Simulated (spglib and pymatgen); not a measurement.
## Si4P4Os: a form to analyse

```yaml
crystal:
  lattice:
    - [4.95955, 0.00000, 0.00000]
    - [1.84671, 5.32091, 0.00000]
    - [2.28254, -0.29473, 5.74150]
  atoms:
    - { symbol: Si, position: [0.99553, 0.99955, 0.99141] }
    - { symbol: Si, position: [0.38899, 0.37057, 0.73588] }
    - { symbol: Si, position: [0.51500, 0.62006, 0.18354] }
    - { symbol: Si, position: [0.82163, 0.80182, 0.53152] }
    - { symbol: P, position: [0.31273, 0.04178, 0.62255] }
    - { symbol: P, position: [0.49395, 0.25349, 0.06110] }
    - { symbol: P, position: [0.77268, 0.43714, 0.42680] }
    - { symbol: P, position: [0.92046, 0.66724, 0.86690] }
    - { symbol: Os, position: [0.15194, 0.02495, 0.30260] }
```

Problem. Compute the reciprocal basis b1, b2, b3 (a_i·b_j = 2π δ_ij).

Solution. rows in 1/Å:
```
 1.2669  -0.4397  -0.5262
 0.0000   1.1808   0.0606
 0.0000   0.0000   1.0943
```

Zone volume 1.637 Å⁻³.

Problem. Reduce the Γ-centred 8×6×6 Monkhorst–Pack mesh by symmetry and time reversal: how many points are left?

Solution. 148 of 288.

Structure: Materials Project mp-1206699, relaxed with DFT. Analysis: spglib and pymatgen, 0.01 Å.
